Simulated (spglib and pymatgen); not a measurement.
```cif
data_In3Tl
_chemical_formula_sum 'Tl1 In3'
_space_group_name_H-M_alt 'P4/mmm'
_space_group_IT_number 123
_space_group_name_Hall '-P 4 2'
_cell_length_a 3.21608
_cell_length_b 3.21608
_cell_length_c 10.58602
_cell_angle_alpha 90.000
_cell_angle_beta 90.000
_cell_angle_gamma 90.000
loop_
_atom_site_label
_atom_site_type_symbol
_atom_site_symmetry_multiplicity
_atom_site_Wyckoff_symbol
_atom_site_fract_x
_atom_site_fract_y
_atom_site_fract_z
_atom_site_occupancy
Tl1 Tl 1 a 0.00000 0.00000 0.00000 1
In1 In 2 h 0.50000 0.50000 0.26572 1
In2 In 1 b 0.00000 0.00000 0.50000 1
```

Question: What layers does a cut along (101) meet, and what is the surface unit cell?

Answer: Surface mesh 3.216 Å × 11.064 Å, angle 90.0°, area 35.58 Å². The stacking repeats (up to a lateral shift) every 3.077 Å. Layers (atoms within 0.1 Å grouped), per mesh:

```
layer  height (Å)  atoms  gap to next (Å)
-----  ----------  -----  ---------------
1            0.00     In             0.72
2            0.72     Tl             0.72
3            1.44     In             0.82
4            2.26     In             0.82
```

Structure: Materials Project mp-1216611, relaxed with DFT. (spglib and pymatgen; tolerance 0.01 Å.)
